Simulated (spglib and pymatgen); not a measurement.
Space group Pm-3m (No. 221); a = b = c = 4.101 Å, α = β = γ = 90.00°

```tsv
atom	site	symmetry	x	y	z
Gd	1a	m-3m	0.0000	0.0000	0.0000
B	6f	4m.m	0.1989	0.5000	0.5000
```

### Question
Which lines does a powder of this crystal give with Cu Kα radiation (λ = 1.54184 Å)?

### Answer
Simulated powder pattern, Cu Kα, λ = 1.54184 Å (kinematic, ideal powder, no thermal factors, no anomalous dispersion; the 30 strongest lines at most, above 1 %, up to 2θ = 90°):

| 2θ (°) | I/Imax (%) | hkl |
|---|---|---|
| 21.67 | 67 | (100) |
| 30.83 | 100 | (110) |
| 38.00 | 42 | (111) |
| 44.16 | 21 | (200) |
| 49.71 | 50 | (210) |
| 54.83 | 28 | (211) |
| 64.23 | 10 | (220) |
| 68.65 | 28 | (221)+(300) |
| 72.94 | 20 | (310) |
| 77.13 | 13 | (311) |
| 81.25 | 2.5 | (222) |
| 85.33 | 8.9 | (320) |
| 89.38 | 18 | (321) |

The structure is the DFT-relaxed one (GGA, GGA+U or r2SCAN) of Materials Project entry mp-22266. Analysis: spglib and pymatgen, 0.01 Å.
